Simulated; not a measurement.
The pair A = C2H3N (SMILES CC#N) (first 6 atoms), B = AsH3 (SMILES [AsH3]); geometry from B3LYP-D3(BJ)/def2-TZVP.
(charge 0, multiplicity 1):
```tsv
atom	x (Å)	y (Å)	z (Å)
C	-0.5167	0.8893	0.1233
C	-0.6739	-0.5108	0.4800
N	-0.7956	-1.6150	0.7760
H	-0.2711	1.4646	1.0166
H	0.2854	1.0046	-0.6061
H	-1.4419	1.2748	-0.3058
As	-0.0050	-0.1274	3.9310
H	0.2848	0.0474	5.4187
H	0.9030	-1.3423	3.8195
H	-1.2357	-0.9813	4.1944
```

Correlated levels freeze the cores. Filled d and f shells under p-block atoms count as core. MP2 and its Hartree–Fock in aug-cc-pVTZ are density fitted.

Programs: an electronic-structure code (Gaussian orbitals).

The counterpoise-corrected interaction energy is E(AB) − E(A in the pair's basis) − E(B in the pair's basis). Total energies (hartree):

| level | AB | A in the pair's basis | B in the pair's basis |
|---|---|---|---|
| HF/aug-cc-pVDZ | -2367.8443930 | -131.9437018 | -2235.9007379 |
| MP2/aug-cc-pVDZ | -2368.4167436 | -132.3811243 | -2236.0323241 |
| HF/aug-cc-pVTZ | -2367.9490054 | -131.9752825 | -2235.9737947 |
| MP2/aug-cc-pVTZ | -2368.6354171 | -132.4974300 | -2236.1341545 |
| CCSD(T)/aug-cc-pVDZ | -2368.4883602 | -132.4206375 | -2236.0649377 |

Work out the counterpoise-corrected interaction energy at the basis-set limit: extrapolate the MP2 correlation part as X⁻³, take Hartree–Fock from the larger set, and add the CCSD(T) − MP2 difference of aug-cc-pVDZ.


1. Differences (1 hartree = 627.509 kcal/mol): HF/aug-cc-pVDZ 0.029; MP2/aug-cc-pVDZ -2.068; HF/aug-cc-pVTZ 0.045; MP2/aug-cc-pVTZ -2.405; CCSD(T)/aug-cc-pVDZ -1.748.
2. Correlation parts, MP2 less HF: -2.097 in aug-cc-pVDZ (X = 2), -2.450 in aug-cc-pVTZ (X = 3).
3. Limit (3³·(-2.450) − 2³·(-2.097))/(3³ − 2³) = -2.599; with HF/aug-cc-pVTZ it gives -2.554.
4. CCSD(T) less MP2 in aug-cc-pVDZ: 0.320.
Result: -2.23 kcal/mol, against -2.07 at MP2/aug-cc-pVDZ. It is an estimate of this method's limit, not of the exact value.

The program is a first-principles code.
